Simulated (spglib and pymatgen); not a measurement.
Space group Cmcm (No. 63); a = 3.810 Å, b = 11.136 Å, c = 7.162 Å, α = β = γ = 90.00°

```json
[
 {"atom": "Dy", "site": "4c", "symmetry": "m2m", "x": "0.0000", "y": "0.0475", "z": "0.2500"},
 {"atom": "Si", "site": "4c", "symmetry": "m2m", "x": "0.0000", "y": "0.2310", "z": "0.7500"},
 {"atom": "Ru", "site": "8f", "symmetry": "m..", "x": "0.0000", "y": "0.3361", "z": "0.0569"},
 {"atom": "C", "site": "4b", "symmetry": "2/m..", "x": "0.0000", "y": "0.5000", "z": "0.0000"}
]
```

All Si atoms are moved by 0.15 Å along [010], the rest is kept.

**Question.** What space group results, and how do the sites split?

**Answer.** Orthorhombic, point group mm2 (order 4, from 8), Pearson symbol oS20. Sites in one of the equivalent settings:

Space group Amm2 (No. 38); a = 7.1616 Å, b = 3.8104 Å, c = 11.1359 Å, α = β = γ = 90.00°

| atom | site | symmetry | x | y | z |
|---|---|---|---|---|---|
| Dy | 2a | mm2 | 0.0000 | 0.0000 | 0.0475 |
| Dy | 2b | mm2 | 0.5000 | 0.5000 | 0.4525 |
| Si | 2b | mm2 | 0.5000 | 0.5000 | 0.7445 |
| Si | 2a | mm2 | 0.0000 | 0.0000 | 0.7824 |
| Ru | 4c | .m. | 0.1930 | 0.0000 | 0.3361 |
| Ru | 4c | .m. | 0.3069 | 0.0000 | 0.6639 |
| C | 4c | .m. | 0.2500 | 0.0000 | 0.5000 |

The structure is the DFT-relaxed one (GGA, GGA+U or r2SCAN) of Materials Project entry mp-570595. By spglib and pymatgen, symprec 0.01 Å.
